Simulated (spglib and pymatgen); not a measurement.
An unreduced description of a crystal follows.

```xyz
9
Lattice="-4.9627 1.0949 -1.0364 4.9161 4.4657 6.3561 9.8354 0.0783 -0.2987" Properties=species:S:1:pos:R:3 pbc="T T T"
O      4.0727     3.0969     3.9498
P      6.5076     2.8535     1.3526
P      6.5105     4.5134     5.2120
Ti     2.6769     1.7512     0.4439
Ti     7.6391     2.8633     3.5909
Ti     3.5148     4.5382     5.3494
Ti    10.3418     3.4088     4.0100
Ti     5.4251     1.1501    -0.2354
Ti    -0.3321     2.7505     1.5139
```

Problem. Find the space group, the conventional cell and the occupied Wyckoff positions.

Solution. Monoclinic, point group 2/m, Pearson symbol mS18; the primitive cell holds 9 atoms. Sites, in one of the equivalent choices of origin:

Space group C2/m (No. 12); a = 9.840 Å, b = 3.283 Å, c = 7.696 Å, α = 90.00°, β = 91.22°, γ = 90.00°

```json
[
 {"atom": "Ti", "site": "4i", "symmetry": "m", "x": "0.0555", "y": "0.5000", "z": "0.2400"},
 {"atom": "Ti", "site": "4i", "symmetry": "m", "x": "0.1376", "y": "0.0000", "z": "0.5471"},
 {"atom": "Ti", "site": "4i", "symmetry": "m", "x": "0.3606", "y": "0.5000", "z": "0.0560"},
 {"atom": "P", "site": "4i", "symmetry": "m", "x": "0.2510", "y": "0.0000", "z": "0.2488"},
 {"atom": "O", "site": "2d", "symmetry": "2/m", "x": "0.0000", "y": "0.5000", "z": "0.5000"}
]
```

Coordinates from mp-1217052 of the Materials Project (computed, not measured). By spglib and pymatgen, symprec 0.01 Å.
